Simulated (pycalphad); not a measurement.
Effect of Al content in Mg-Al-Cu

All values are pycalphad results on the COST 507 light-alloy database (1999) (1 atm), not direct measurements. The database dates from 1999; later assessments differ in places, in temperatures and in the compounds included. Phase fractions are per mole of atoms. Kinetics are ignored, which matters at the lower temperatures.

Problem. One of these alloys has its liquidus at 608 °C, its solidus at 481 °C, and holds HCP_A3 0.90, LAVES_C15 0.07, CUMG2 0.02 at 77 °C. Which?
A) Mg-1.59Al-4.02Cu (at.%)
B) Mg-3.18Al-4.02Cu (at.%)
C) Mg-8.48Al-4.02Cu (at.%)
D) Mg-0.53Al-4.02Cu (at.%)

Solution. A, Mg-1.59Al-4.02Cu (at.%). The others: Mg-0.53Al-4.02Cu (at.%), liquidus 613, solidus 481; Mg-3.18Al-4.02Cu (at.%), liquidus 601, solidus 527; Mg-8.48Al-4.02Cu (at.%), liquidus 576, solidus 489

Database names, with the compositions (at.%) that they take in these runs: CUMG2: Mg 67 Cu 33; LAVES_C15: Cu 39-47 Mg 33 Al 19-27. HCP_A3 is hcp.
